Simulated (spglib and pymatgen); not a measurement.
The cell below is in an arbitrary setting: basis, origin, orientation and order of atoms are not standard.

```
CELL_PARAMETERS angstrom
     -9.72715     6.12326     8.80891
      5.48826     0.90741    -6.89538
     -2.22549    -3.48783    -7.83408
ATOMIC_POSITIONS crystal
  B  0.72953 0.57020 0.89771
  B  0.22953 0.98360 0.98431
  B  0.63203 0.21300 0.72001
  B  0.13203 0.70840 0.72461
  B  0.70563 0.68860 0.49561
  B  0.20563 0.55760 0.12661
  Ba 0.65763 0.11730 0.35931
  Ba 0.15763 0.37330 0.60331
  Li 0.61373 0.71170 0.03681
  Li 0.11373 0.00690 0.24161
  S  0.58783 0.94720 0.73401
  S  0.26793 0.21690 0.01901
  S  0.74403 0.78020 0.68521
  S  0.08783 0.67820 0.50301
  S  0.18843 0.97210 0.75391
  S  0.12253 0.47420 0.90231
  S  0.68843 0.29870 0.92731
  S  0.76303 0.93900 0.30381
  S  0.24403 0.78560 0.17981
  S  0.76793 0.64330 0.09261
  S  0.62253 0.38120 0.49531
  S  0.26303 0.42320 0.31961
```

Task: Determine the space group and list the independent atoms.

Result: Monoclinic, point group m, Pearson symbol mS44; the primitive cell holds 22 atoms. Sites, in one of the equivalent choices of origin:

Space group Cc (No. 9); a = 15.3056 Å, b = 8.9276 Å, c = 8.4297 Å, α = 90.00°, β = 117.79°, γ = 90.00°

```csv
atom,site,symmetry,x,y,z
Ba,4a,1,0.2408,0.3780,0.4750
Li,4a,1,0.3987,0.1024,0.9311
B,4a,1,0.2005,0.0433,0.0469
B,4a,1,0.4818,0.4977,0.4494
B,4a,1,0.0706,0.3155,0.0230
S,4a,1,0.0712,0.5079,0.0804
S,4a,1,0.4583,0.2965,0.4399
S,4a,1,0.1001,0.0867,0.5058
S,4a,1,0.1920,0.2473,0.0614
S,4a,1,0.3153,0.0368,0.5853
S,4a,1,0.3780,0.6155,0.4052
```

Structure: Materials Project mp-557892, relaxed with DFT. Analysis: spglib and pymatgen, 0.01 Å.
